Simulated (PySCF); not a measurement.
Gas-phase reaction: TiCl₄.NH₃ + N = TiCl₃NH₂ + Cl + NH

Method: PySCF energies plus ideal-gas RRHO corrections (1 bar). † marks an energy on the PBE0/def2-TZVP geometry and frequencies. Open shells (unrestricted): N (multiplicity 4), Cl (multiplicity 2), NH (multiplicity 3); the rest are closed-shell singlets. Spin-orbit splitting is ignored; it lowers the true energy and changes the entropy of Cl. Adducts (TiCl₄.NH₃) have no counterpoise correction, and HF, PBE, BLYP, B3LYP and PBE0 lack dispersion. TiCl₄.NH₃, TiCl₃NH₂: computed as isolated molecules; such fragments, hydroxides, amides, oligomers or adducts are transient or little studied in the gas.

BLYP/def2-TZVP† gives ΔH°(298 K) = 162 kJ.

Q: What do PBE0/def2-SVP†, r2SCAN/def2-TZVP†, LDA/def2-TZVP† give?

A: PBE0/def2-SVP†: 216 kJ; r2SCAN/def2-TZVP†: 224 kJ; LDA/def2-TZVP†: 257 kJ. For scale, ΔH°(298 K) is 162 kJ at this level, 218 kJ at ωB97M-V/def2-TZVP†, and runs from 162 to 257 kJ over the 17 levels computed.
